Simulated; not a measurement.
A set of related cells and their volume per atom.

Cell A: MnSe (NiAs type, P6₃/mmc), 4 atoms in the cell; this is a structure built by hand that this text hasn't matched to a measured one; spin state with PBE: moments up on 1 and down on 1 atoms, net moment 0.0 μB a cell, k-point mesh 12×12×6 on the run's own vectors.
```xyz
4
Lattice="3.7858 0.0000 0.0000 -1.8929 3.2786 0.0000 0.0000 0.0000 6.1721" Properties=species:S:1:pos:R:3 pbc="T T T"
Mn     0.0000     0.0000     0.0000
Mn     0.0000     0.0000     3.0860
Se     0.0000     2.1857     1.5430
Se     1.8929     1.0929     4.6290
```
Directions of the spins with PBE, in the order of the atoms (0 for none): + - 0 0.

Cell B: MnSe (distorted rock salt, R-3m), 4 atoms in the cell; spin state with PBE: moments up on 1 and down on 1 atoms, net moment 0.0 μB a cell, k-point mesh 10×10×10 on the run's own vectors.
```yaml
crystal:
  lattice:
    - [-1.91113, 3.31018, 0.00000]
    - [-3.82227, 0.00000, 0.00000]
    - [-1.91113, 1.10339, 6.21466]
  atoms:
    - { symbol: Se, position: [0.25000, 0.25000, 0.25000] }
    - { symbol: Mn, position: [0.00000, 0.00000, 0.00000] }
    - { symbol: Se, position: [0.75000, 0.75000, 0.75000] }
    - { symbol: Mn, position: [0.50000, 0.50000, 0.50000] }
```
Directions of the spins with PBE, in the order of the atoms (0 for none): 0 + 0 -.

Computed with an electronic-structure code (plane waves, PAW), the program's default PAW set. Each column's cells are at rest at that level. The structures are the rest points that the relaxations reached, not proven lowest. The d electrons get no Hubbard U. The meshes named are those of the closing points.

Values (Å³):

```tsv
cell	PBE
A	19.15
B	19.66
```

With PBE the value of B exceeds that of A by 0.51 Å³.

The program is a code for electronic structure.
